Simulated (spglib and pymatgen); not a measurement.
# BiPd₆Pb in P4/mmm

Space group P4/mmm (No. 123); a = b = 4.0934 Å, c = 8.1764 Å, α = β = γ = 90.00°

| atom | site | symmetry | x | y | z |
|---|---|---|---|---|---|
| Bi | 1a | 4/mmm | 0.0000 | 0.0000 | 0.0000 |
| Pd | 1c | 4/mmm | 0.5000 | 0.5000 | 0.0000 |
| Pd | 1d | 4/mmm | 0.5000 | 0.5000 | 0.5000 |
| Pd | 4i | 2mm. | 0.0000 | 0.5000 | 0.2506 |
| Pb | 1b | 4/mmm | 0.0000 | 0.0000 | 0.5000 |

Q: What layers does a cut along (101) meet, and what is the surface unit cell?

A: Surface mesh 4.093 Å × 9.144 Å, angle 90.0°, area 37.43 Å². The stacking repeats (up to a lateral shift) every 3.660 Å. Layers (atoms within 0.1 Å grouped), per mesh:

| layer | height (Å) | atoms | gap to next (Å) |
|---|---|---|---|
| 1 | 0.00 | Pb Pd | 0.92 |
| 2 | 0.92 | Pd2 | 0.92 |
| 3 | 1.83 | Bi Pd | 0.92 |
| 4 | 2.75 | Pd2 | 0.92 |

Structure: Materials Project mp-1227313, relaxed with DFT. Analysis: spglib and pymatgen, 0.01 Å.
